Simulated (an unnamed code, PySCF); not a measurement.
Gas-phase reaction (SMILES): C=CN([SiH3])[SiH3] + C (CH4) + 2 N (NH3) -> C=C (C2H4) + CN (CH5N) + 2 N[SiH3]; bond separation energy.

Each molecule is optimised on its own at B3LYP-D3(BJ)/def2-TZVP (unnamed code), one conformer each, not searched for the lowest. Correlated levels leave the core frozen unless marked. Spin-orbit coupling is left out. Non-relativistic. CBS(X,Y): correlation extrapolated as X^-3; Hartree-Fock from the larger set. [CCSD(T)-MP2]/basis is that difference in the basis named. Thermal terms are rigid-rotor harmonic-oscillator values from B3LYP-D3(BJ) frequencies (unnamed code or PySCF) at 298.15 K and 1 atm. 1 Eh = 627.5095 kcal/mol.

| species | E, RI-MP2/CBS(aug-cc-pV(T+d)Z,aug-cc-pV(Q+d)Z)+[CCSD(T)-MP2]/aug-cc-pV(T+d)Z (unnamed code) (Eh) | E, B3LYP-D3(BJ)/def2-TZVPD (unnamed code + dftd3) (Eh) | H - E (Eh) |
|---|---|---|---|
| C=CN([SiH3])[SiH3] | -714.38159 | -715.51521 | 0.10885 |
| C (CH4) | -40.46129 | -40.53958 | 0.04840 |
| C=C (C2H4) | -78.48011 | -78.62799 | 0.05494 |
| CN (CH5N) | -95.75128 | -95.90734 | 0.06816 |
| N (NH3) | -56.50756 | -56.58902 | 0.03799 |
| N[SiH3] | -346.80157 | -347.33613 | 0.05540 |

Work out ΔE and ΔH at 298.15 K at the first level, then ΔH at the second.


1. ΔE = [(-78.48011) + (-95.75128) + 2×(-346.80157)] - [(-714.38159) + (-40.46129) + 2×(-56.50756)] = 0.02347 Eh = 14.7 kcal/mol at RI-MP2/CBS(aug-cc-pV(T+d)Z,aug-cc-pV(Q+d)Z)+[CCSD(T)-MP2]/aug-cc-pV(T+d)Z.
2. The terms H - E add up to 0.00067 Eh, so ΔH = (0.02347 + (0.00067))×627.5095 = 15.1 kcal/mol.
3. At B3LYP-D3(BJ)/def2-TZVPD the same steps give ΔE = 15.8 and ΔH = 16.3 kcal/mol, a shift of +1.2 from the first level.
4. These values are not checked against measurement here, since the tables used lack a sound gas-phase enthalpy of formation for at least one species.
